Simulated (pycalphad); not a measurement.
CALPHAD calculation (pycalphad, COST 507 light-alloy database (1999)), 1 atm. The data set is of 1999 and partly superseded. Phase fractions are per mole of atoms.

**Question.** Give the equilibrium state of Al-0.69W (at.%) at 800 K.

**Answer.** fcc, fraction 0.911, with 0.01 W at.%; AL12W, fraction 0.089, with 7.7 W at.%.

**Question.** Give the equilibrium state of Al-0.69W (at.%) at 950 K.

**Answer.** liquid, fraction 0.912, with 0.02 W at.%; AL12W, fraction 0.088, with 7.7 W at.%.

Database names, with the compositions (at.%) that they take in these runs: AL12W: Al 92 W 8.
